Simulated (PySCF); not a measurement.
Gas-phase reaction: 2 CH3CHF2 + 2 C4H10 (isobutane) = 4 HF + 3 C4H8 (cyclic)

Method: PySCF energies plus ideal-gas RRHO corrections (1 bar). † marks an energy on the PBE0/def2-TZVP geometry and frequencies; other levels use their own. 6-31G* has spherical d functions here. All species are closed-shell singlets. B3LYP is the form with VWN-RPA correlation. The harmonic model lacks anharmonicity and excited electronic states, which grow with temperature; levels with a mode under 35 cm⁻¹ are left out. Internal rotation in CH3CHF2, C4H10 (isobutane) is treated as a harmonic vibration of one conformer, which makes the entropy rough.

```json
[
 {"level": "B3LYP/6-31G*", "ΔE electronic, kJ": "536", "ΔH°(298 K), kJ": "505", "ΔS°(298 K), J/K": "340", "ΔG°(800 K), kJ": "232"},
 {"level": "B3LYP/def2-TZVP†", "ΔE electronic, kJ": "355", "ΔH°(298 K), kJ": "332", "ΔS°(298 K), J/K": "335", "ΔG°(800 K), kJ": "63"},
 {"level": "HF/6-31G*", "ΔE electronic, kJ": "491", "ΔH°(298 K), kJ": "460", "ΔS°(298 K), J/K": "343", "ΔG°(800 K), kJ": "184"},
 {"level": "M06-2X/def2-TZVP†", "ΔE electronic, kJ": "348", "ΔH°(298 K), kJ": "325", "ΔS°(298 K), J/K": "335", "ΔG°(800 K), kJ": "56"},
 {"level": "PBE/def2-TZVP†", "ΔE electronic, kJ": "332", "ΔH°(298 K), kJ": "309", "ΔS°(298 K), J/K": "335", "ΔG°(800 K), kJ": "40"},
 {"level": "LDA/def2-TZVP†", "ΔE electronic, kJ": "393", "ΔH°(298 K), kJ": "370", "ΔS°(298 K), J/K": "335", "ΔG°(800 K), kJ": "101"},
 {"level": "ωB97X-V/def2-TZVP†", "ΔE electronic, kJ": "356", "ΔH°(298 K), kJ": "333", "ΔS°(298 K), J/K": "335", "ΔG°(800 K), kJ": "64"}
]
```
ΔH° is lowest at PBE/def2-TZVP† and highest at B3LYP/6-31G*. No reference value is set beside these.
